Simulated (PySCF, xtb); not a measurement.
Ga(H)(Et)(OH) (C2H7GaO), SMILES C[CH2][GaH][OH].

GFN2-xTB run with xtb at its own geometry gives an orbital gap of 4.37 eV and a dipole moment of 2.08 D.

The structure is a stationary point at B3LYP-D3(BJ)/def2-SVP. The structure was generated by enumeration; whether it is a known compound was not checked. One conformer was computed; it need not be the lowest.

Task: What does PBE/def2-TZVP (PySCF) give? (An estimate is asked for; the answer gives what the named calculation found.)

Result: gap 4.88 eV (levels -6.38 and -1.50 eV), dipole 2.22 D.
